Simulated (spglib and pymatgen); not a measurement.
```
CELL_PARAMETERS angstrom
      6.98480     0.00000     0.00000
      0.00000     7.14508     0.00000
      0.00000     0.00000     9.95666
ATOMIC_POSITIONS crystal
  Ta 0.50000 0.76570 0.25000
  Ta 0.50000 0.23430 0.75000
  Cr 0.74500 0.00000 0.50000
  Cr 0.25500 0.00000 0.00000
  Cr 0.74550 0.50000 0.50000
  Cr 0.25450 0.50000 0.00000
  Cr 0.00000 0.75180 0.25000
  Cr 0.00000 0.24820 0.75000
  Cu 0.76570 0.74040 0.87620
  Cu 0.23430 0.25960 0.37620
  Cu 0.76570 0.25960 0.12380
  Cu 0.23430 0.74040 0.62380
  S  0.75790 0.99690 0.25670
  S  0.24210 0.00310 0.75670
  S  0.75790 0.00310 0.74330
  S  0.24210 0.99690 0.24330
  S  0.50710 0.75000 0.49650
  S  0.49290 0.25000 0.99650
  S  0.50710 0.25000 0.50350
  S  0.49290 0.75000 0.00350
  S  0.75060 0.51740 0.25730
  S  0.24940 0.48260 0.75730
  S  0.75060 0.48260 0.74270
  S  0.24940 0.51740 0.24270
  S  0.02660 0.75080 0.00970
  S  0.97340 0.24920 0.50970
  S  0.02660 0.24920 0.99030
  S  0.97340 0.75080 0.49030
```

Question: Write the same structure as an XYZ file.

Answer: 
```xyz
28
Lattice="6.9848 0.0000 0.0000 0.0000 7.1451 0.0000 0.0000 0.0000 9.9567" Properties=species:S:1:pos:R:3 pbc="T T T"
Ta     3.4924     5.4710     2.4892
Ta     3.4924     1.6741     7.4675
Cr     5.2037     0.0000     4.9783
Cr     1.7811     0.0000     0.0000
Cr     5.2072     3.5725     4.9783
Cr     1.7776     3.5725     0.0000
Cr     0.0000     5.3717     2.4892
Cr     0.0000     1.7734     7.4675
Cu     5.3483     5.2902     8.7240
Cu     1.6365     1.8549     3.7457
Cu     5.3483     1.8549     1.2326
Cu     1.6365     5.2902     6.2110
S      5.2938     7.1229     2.5559
S      1.6910     0.0221     7.5342
S      5.2938     0.0221     7.4008
S      1.6910     7.1229     2.4225
S      3.5420     5.3588     4.9435
S      3.4428     1.7863     9.9218
S      3.5420     1.7863     5.0132
S      3.4428     5.3588     0.0348
S      5.2428     3.6969     2.5618
S      1.7420     3.4482     7.5402
S      5.2428     3.4482     7.3948
S      1.7420     3.6969     2.4165
S      0.1858     5.3645     0.0966
S      6.7990     1.7806     5.0749
S      0.1858     1.7806     9.8601
S      6.7990     5.3645     4.8818
```

Coordinates from mp-1239167 of the Materials Project (computed, not measured). (spglib and pymatgen; tolerance 0.01 Å.)
